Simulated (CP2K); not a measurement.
Consider nitrosoacetonitrile at its PBE geometry (Å).

```xyz
7

N     2.3885   -0.4258   -0.2633
C     1.2972   -0.0682   -0.0637
C    -0.0738    0.3356    0.1760
N    -1.0537   -0.4452   -0.7849
O    -1.9565   -0.9583   -0.1764
H    -0.3856    0.1708    1.2162
H    -0.2160    1.3911   -0.1038
```

Method: CP2K XAS_TDP, all-electron GAPW, PBEh(45%), aug-cc-pVDZ, TDA, GW2X-corrected core level, no relativity.

Predict the bright core excitations at the C K edge.

Leading lines: C2 288.88 eV and C3 290.48 eV. The leading line of an atom is its first one with 35 % of the strongest within 2.5 eV of its lowest line over the strength cut. Core ionisation energies at this level: C2 294.50 and C3 294.73 eV.

The first six lines of each atom with a strength over 0.0015:

```
                       atom  energy (eV)  states  strength, one atom  above the computed threshold
     C2 (bonded to C and N)       288.88       1              0.0403                              
                                  289.23       1              0.0545                              
                                  289.84       1              0.0086                              
                                  293.61       1              0.0047                              
                                  293.79       1              0.0037                              
                                  294.30       1              0.0065                              
C3 (bonded to C, N and 2 H)       290.48       1              0.0288                              
                                  291.72       1              0.0117                              
                                  292.20       1              0.0024                              
                                  293.20       1              0.0164                              
                                  293.53       1              0.0361                              
                                  293.89       1              0.0021
```

Lines are vertical, at one geometry, with no vibrational structure. GW2X ionisation energies and lines can be off by 1 to 2 eV either way, and a good line position may hide errors that cancel. These values hold no scalar relativity, about 0.1 eV for C 1s. Rydberg lines, and the discretised continuum above threshold, depend on the basis and the box.

Run time: 19 s on 2 threads of Arm Neoverse V1, shared host (CP2K, core-level spectrum, PBEh(45%), all-electron, C2H2N2O, 7 atoms, basis aug-cc-pVDZ).

[Banner, clock and machine lines of the logs are left out without a mark of their own.]

[Logs are printed without paths, hosts, clocks, repeated set-up lines and the standing remarks that a program may print on its own settings, such as how far it seeks lower states.]

[Hosts, paths, dates, database ids (printed as entryN), source tags and the programs' standing remarks are cut or masked in the printed files.]
